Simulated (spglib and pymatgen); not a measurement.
## Hf6Al2Pt in P-62m

```cif
data_Al2Hf6Pt
_chemical_formula_sum 'Hf6 Al2 Pt1'
_space_group_name_H-M_alt 'P-62m'
_space_group_IT_number 189
_space_group_name_Hall 'P -6 -2'
_cell_length_a 7.90340
_cell_length_b 7.90340
_cell_length_c 3.33366
_cell_angle_alpha 90.000
_cell_angle_beta 90.000
_cell_angle_gamma 120.000
loop_
_atom_site_label
_atom_site_type_symbol
_atom_site_symmetry_multiplicity
_atom_site_Wyckoff_symbol
_atom_site_fract_x
_atom_site_fract_y
_atom_site_fract_z
_atom_site_occupancy
Hf1 Hf 3 g 0.26695 0.26695 0.50000 1
Hf2 Hf 3 f 0.00000 0.39888 0.00000 1
Al1 Al 2 d 0.33333 0.66667 0.50000 1
Pt1 Pt 1 a 0.00000 0.00000 0.00000 1
```

Task: Describe the stacking of atomic layers parallel to (001) and the surface mesh of an ideal cut.

Result: Surface mesh 7.903 Å × 7.903 Å, angle 120.0°, area 54.10 Å². The stacking repeats (up to a lateral shift) every 3.334 Å. Layers (atoms within 0.1 Å grouped), per mesh:

```json
[
 {"layer": "1", "height (Å)": "0.00", "atoms": "Al2 Hf3", "gap to next (Å)": "1.67"},
 {"layer": "2", "height (Å)": "1.67", "atoms": "Hf3 Pt", "gap to next (Å)": "1.67"}
]
```

Structure: Materials Project mp-1079155, relaxed with DFT. By spglib and pymatgen, symprec 0.01 Å.
